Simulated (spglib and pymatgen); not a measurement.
This cell was written in a non-standard basis with a shifted origin.

```
Gd3SnC
1.0
   -4.94748    -4.94748     0.00000
   -4.94748    -4.94748    -4.94748
    0.00000    -4.94748     0.00000
C Gd Sn
1 3 1
Direct
  0.37949   0.09479   0.98076
  0.87949   0.09479   0.48076
  0.37949   0.09479   0.48076
  0.87949   0.59479   0.98076
  0.37949   0.59479   0.98076
```

Q: Determine the space group and list the independent atoms.

A: Cubic, point group m-3m, Pearson symbol cP5, anti-perovskite structure; the primitive cell holds 5 atoms. Sites, in one of the equivalent choices of origin:

Space group Pm-3m (No. 221); a = b = c = 4.947 Å, α = β = γ = 90.00°

```json
[
 {"atom": "Gd", "site": "3d", "symmetry": "4/mm.m", "x": "0.0000", "y": "0.0000", "z": "0.5000"},
 {"atom": "Sn", "site": "1b", "symmetry": "m-3m", "x": "0.5000", "y": "0.5000", "z": "0.5000"},
 {"atom": "C", "site": "1a", "symmetry": "m-3m", "x": "0.0000", "y": "0.0000", "z": "0.0000"}
]
```

Structure: Materials Project mp-1207074, relaxed with DFT. Analysis: spglib and pymatgen, 0.01 Å.
